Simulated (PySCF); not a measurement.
Gas-phase reaction: CF3 + CF2 → C2F5

Computed with PySCF and rigid-rotor harmonic-oscillator thermochemistry at 1 bar. † marks an energy on the PBE0/def2-TZVP geometry and frequencies. CCSD(T) freezes the core. Open shells (unrestricted): CF3 (multiplicity 2), C2F5 (multiplicity 2); the rest are closed-shell singlets. C2F5: computed as isolated molecules; such fragments, hydroxides, amides, oligomers or adducts are transient or little studied in the gas. CCSD(T) isn't extrapolated to the basis-set limit.

CCSD(T)/def2-SVP† gives ΔH°(298 K) = -238 kJ.

**Question.** What do PBE0/def2-QZVP†, M06-2X/def2-TZVP†, ωB97X-V/def2-TZVP† give?

**Answer.** PBE0/def2-QZVP†: -249 kJ; M06-2X/def2-TZVP†: -243 kJ; ωB97X-V/def2-TZVP†: -243 kJ. For scale, ΔH°(298 K) is -238 kJ at this level, -235 kJ at ωB97M-V/def2-TZVP†, and runs from -296 to -203 kJ over the 18 levels computed.
